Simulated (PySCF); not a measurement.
Gas-phase reaction: GeHCl + H2 ⇌ GeH2 + HCl

Computed with PySCF and rigid-rotor harmonic-oscillator thermochemistry at 1 bar. † marks an energy on the PBE0/def2-TZVP geometry and frequencies. MP2 freezes the core. All species are closed-shell singlets. Ge: all electrons, no relativistic terms. GeHCl, GeH2: computed as isolated molecules; such fragments, hydroxides, amides, oligomers or adducts are transient or little studied in the gas. MP2 isn't extrapolated to the basis-set limit.

PBE0/def2-QZVP† gives ΔH°(298 K) = 107 kJ.

Task: What do MP2/def2-TZVPP†, PBE/def2-TZVP†, LDA/def2-TZVP† give?

Result: MP2/def2-TZVPP†: 111 kJ; PBE/def2-TZVP†: 117 kJ; LDA/def2-TZVP†: 114 kJ. For scale, ΔH°(298 K) is 107 kJ at this level, 111 kJ at ωB97M-V/def2-TZVP†, and runs from 90 to 141 kJ over the 20 levels computed.
